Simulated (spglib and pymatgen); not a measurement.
## Gd₂Zr₂O₇: one structure

```cif
data_Gd16O56Zr16
_chemical_formula_sum 'Gd16 Zr16 O56'
_space_group_name_H-M_alt 'Fd-3m :1'
_space_group_IT_number 227
_space_group_name_Hall 'F 4d 2 3 -1d'
_cell_length_a 10.57273
_cell_length_b 10.57273
_cell_length_c 10.57273
_cell_angle_alpha 90.000
_cell_angle_beta 90.000
_cell_angle_gamma 90.000
loop_
_atom_site_label
_atom_site_type_symbol
_atom_site_symmetry_multiplicity
_atom_site_Wyckoff_symbol
_atom_site_fract_x
_atom_site_fract_y
_atom_site_fract_z
_atom_site_occupancy
Gd1 Gd 16 d 0.62500 0.62500 0.62500 1
Zr1 Zr 16 c 0.12500 0.12500 0.12500 1
O1 O 48 f 0.00000 0.00000 0.21300 1
O2 O 8 b 0.50000 0.50000 0.50000 1
```

### Question
Which lines does a powder of this crystal give with Cu Kα radiation (λ = 1.54184 Å)?

### Answer
Simulated powder pattern, Cu Kα, λ = 1.54184 Å (kinematic, ideal powder, no thermal factors, no anomalous dispersion; the 30 strongest lines at most, above 1 %, up to 2θ = 90°):

```
2θ (°)  d (Å)  I/Imax (%)          hkl
------  -----  ----------  -----------
14.51   6.104         6.3        (111)
27.99   3.188         2.7        (311)
29.26   3.052         100        (222)
33.92   2.643          32        (400)
37.06   2.426         6.4        (331)
44.53   2.035         2.7  (511)+(333)
48.72   1.869          49        (440)
51.11   1.787         2.1        (531)
57.85   1.594          44        (622)
60.69   1.526         9.7        (444)
62.76   1.480         1.1  (711)+(551)
71.37   1.322         7.1        (800)
73.29   1.292         1.1        (733)
78.94   1.213          18        (662)
81.41   1.182          14        (840)
83.26   1.161         1.1  (753)+(911)
```

Coordinates from mp-757233 of the Materials Project (computed, not measured). By spglib and pymatgen, symprec 0.01 Å.
